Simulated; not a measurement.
Some atoms of an NVE trajectory of AlN (zinc blende; a metastable form), cell Al32N32, with the crystal as the starting point [in the run: it stayed crystalline; mean temperature 309 K (target 300 K); density 3.25 g/cm³]; time step 1.0 fs, velocity Verlet. The numbers are results of r2SCAN (plane waves, PAW), not measurements. On the run's last frame a denser k-mesh moved the forces by 0.010 eV/Å rms, the static pressure by 0.12 GPa and the free energy by -13 meV/atom, which is about how far such values are converged.

```csv
atom,mass (u),x y z (Å),v (Å/fs),F (eV/Å)
N4,14.007,2.92130 3.14577 3.16435,-0.002957 0.006480 -0.001182,-0.2849 0.6569 0.4452
Al8,26.982,1.76771 2.05750 -0.08698,-0.001687 -0.006499 0.003715,-0.5168 0.6691 -0.8571
Al24,26.982,1.76173 6.43047 -0.18927,0.000061 -0.006769 0.001655,0.0476 -0.4155 0.2020
N27,14.007,2.92771 5.35154 5.30461,0.000650 -0.002554 0.003701,-0.6056 0.5352 0.3572
Al31,26.982,1.79661 4.29681 6.41602,0.002836 -0.006411 0.001763,-0.3572 -0.1595 -0.7639
N41,14.007,5.04939 1.04616 7.56422,-0.007923 0.000636 -0.005166,0.0766 -0.1689 -0.8147
Al47,26.982,6.14231 -0.10990 6.43622,-0.004735 -0.001275 0.000721,-0.4135 0.3903 0.3210
Al62,26.982,4.00526 6.44882 6.44828,-0.001618 0.002788 -0.000316,-0.4229 -0.0815 -0.0970
```

**Question.** Give their positions one step later.

**Answer.** x' = x + vΔt + FΔt²/(2m), with 1 eV/(Å·u) = 0.0096485 Å/fs².
| atom | x' y' z' (Å) |
|---|---|
| N4 | 2.91825 3.15248 3.16332 |
| Al8 | 1.76593 2.05112 -0.08342 |
| Al24 | 1.76180 6.42362 -0.18757 |
| N27 | 2.92815 5.34917 5.30844 |
| Al31 | 1.79938 4.29037 6.41765 |
| N41 | 5.04149 1.04674 7.55877 |
| Al47 | 6.13750 -0.11111 6.43700 |
| Al62 | 4.00357 6.45159 6.44794 |
